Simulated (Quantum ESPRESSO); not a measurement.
**Electric field gradients in RbBiF$_{6}$**

```
BiRbF6
1.0
    3.84073     2.21744     2.58861
   -3.84073     2.21744     2.58861
    0.00000    -4.43489     2.58861
Rb Bi F
1 1 6
Direct
  0.50000   0.50000   0.50000
  0.00000   0.00000   0.00000
  0.20823   0.92507   0.33685
  0.79177   0.07493   0.66315
  0.33685   0.20823   0.92507
  0.66315   0.79177   0.07493
  0.92507   0.33685   0.20823
  0.07493   0.66315   0.79177
```
The cell comes from the Materials Project (a computed structure). It is RbBiF6 in R-3; whether this form has been observed was not checked. Stability against distortions was not tested.

Computed: field gradients by a PBE PAW density (pw.x of a modified build of Quantum ESPRESSO, JTH datasets) with the all-electron reconstruction of Petrilli and co-workers, 22.5 Ha, k-mesh 5×5×5 through Γ.

```json
[
 {"site": "Rb (atom 1)", "site symmetry": "-3", "Vzz (a.u.)": "0.315", "η_Q": "0.00", "∣C_Q∣ (MHz)": "20.4 (⁸⁵Rb)"},
 {"site": "Bi (atom 2)", "site symmetry": "-3", "Vzz (a.u.)": "-0.656", "η_Q": "0.00", "∣C_Q∣ (MHz)": "79.5 (²⁰⁹Bi)"},
 {"site": "F (atoms 3, 4, 5, 6, 7, 8)", "site symmetry": "1", "Vzz (a.u.)": "1.901", "η_Q": "0.07", "∣C_Q∣ (MHz)": "–"}
]
```

Quadrupole moments taken as inputs (sizes, barn, from the tables of PySCF and pymatgen): ⁸⁵Rb 0.276, ²⁰⁹Bi 0.516.

Principal values are ordered |Vxx| ≤ |Vyy| ≤ |Vzz|, η = (Vxx − Vyy)/Vzz, and C_Q = eQVzz/h is given by its size. Cores are frozen. Against all-electron runs on small test molecules, this scheme's |Vzz| missed by −6 to +4 % (−29 % in KF) on F. Rb, Bi had no test against all-electron runs. Spin–orbit coupling is left out, a limit on Bi. The structure is static (0 K, no zero-point motion).
